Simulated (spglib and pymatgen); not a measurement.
## RbSr₂Br₅ in P2₁/c

Space group P2₁/c (No. 14); a = 9.4669 Å, b = 8.3978 Å, c = 13.4124 Å, α = γ = 90.00°, β = 90.15°

```json
[
 {"atom": "Rb", "site": "4e", "symmetry": "1", "x": "0.4913", "y": "0.4481", "z": "0.1671"},
 {"atom": "Sr", "site": "4e", "symmetry": "1", "x": "0.0015", "y": "0.9760", "z": "0.3215"},
 {"atom": "Sr", "site": "4e", "symmetry": "1", "x": "0.2482", "y": "0.9308", "z": "0.0061"},
 {"atom": "Br", "site": "4e", "symmetry": "1", "x": "0.4634", "y": "0.3256", "z": "0.4176"},
 {"atom": "Br", "site": "4e", "symmetry": "1", "x": "0.2153", "y": "0.1668", "z": "0.1839"},
 {"atom": "Br", "site": "4e", "symmetry": "1", "x": "0.7730", "y": "0.1908", "z": "0.2170"},
 {"atom": "Br", "site": "4e", "symmetry": "1", "x": "0.2133", "y": "0.5462", "z": "0.0019"},
 {"atom": "Br", "site": "4e", "symmetry": "1", "x": "0.0395", "y": "0.3392", "z": "0.4006"}
]
```

Task: Generate every atomic position in the conventional cell.

Result: 32 atoms, in fractional coordinates:

```json
[
 {"atom": "Rb", "x": "0.4913", "y": "0.0519", "z": "0.6671"},
 {"atom": "Rb", "x": "0.4913", "y": "0.4481", "z": "0.1671"},
 {"atom": "Rb", "x": "0.5087", "y": "0.5519", "z": "0.8329"},
 {"atom": "Rb", "x": "0.5087", "y": "0.9481", "z": "0.3329"},
 {"atom": "Sr", "x": "0.0015", "y": "0.5240", "z": "0.8215"},
 {"atom": "Sr", "x": "0.0015", "y": "0.9760", "z": "0.3215"},
 {"atom": "Sr", "x": "0.9985", "y": "0.0240", "z": "0.6785"},
 {"atom": "Sr", "x": "0.9985", "y": "0.4760", "z": "0.1785"},
 {"atom": "Sr", "x": "0.2482", "y": "0.5692", "z": "0.5061"},
 {"atom": "Sr", "x": "0.2482", "y": "0.9308", "z": "0.0061"},
 {"atom": "Sr", "x": "0.7518", "y": "0.0692", "z": "0.9939"},
 {"atom": "Sr", "x": "0.7518", "y": "0.4308", "z": "0.4939"},
 {"atom": "Br", "x": "0.4634", "y": "0.1744", "z": "0.9176"},
 {"atom": "Br", "x": "0.4634", "y": "0.3256", "z": "0.4176"},
 {"atom": "Br", "x": "0.5366", "y": "0.6744", "z": "0.5824"},
 {"atom": "Br", "x": "0.5366", "y": "0.8256", "z": "0.0824"},
 {"atom": "Br", "x": "0.2153", "y": "0.1668", "z": "0.1839"},
 {"atom": "Br", "x": "0.2153", "y": "0.3332", "z": "0.6839"},
 {"atom": "Br", "x": "0.7847", "y": "0.6668", "z": "0.3161"},
 {"atom": "Br", "x": "0.7847", "y": "0.8332", "z": "0.8161"},
 {"atom": "Br", "x": "0.2270", "y": "0.6908", "z": "0.2830"},
 {"atom": "Br", "x": "0.2270", "y": "0.8092", "z": "0.7830"},
 {"atom": "Br", "x": "0.7730", "y": "0.1908", "z": "0.2170"},
 {"atom": "Br", "x": "0.7730", "y": "0.3092", "z": "0.7170"},
 {"atom": "Br", "x": "0.2133", "y": "0.5462", "z": "0.0019"},
 {"atom": "Br", "x": "0.2133", "y": "0.9538", "z": "0.5019"},
 {"atom": "Br", "x": "0.7867", "y": "0.0462", "z": "0.4981"},
 {"atom": "Br", "x": "0.7867", "y": "0.4538", "z": "0.9981"},
 {"atom": "Br", "x": "0.0395", "y": "0.1608", "z": "0.9006"},
 {"atom": "Br", "x": "0.0395", "y": "0.3392", "z": "0.4006"},
 {"atom": "Br", "x": "0.9605", "y": "0.6608", "z": "0.5994"},
 {"atom": "Br", "x": "0.9605", "y": "0.8392", "z": "0.0994"}
]
```

Coordinates from mp-1209189 of the Materials Project (computed, not measured). Worked out with spglib and pymatgen to 0.01 Å.
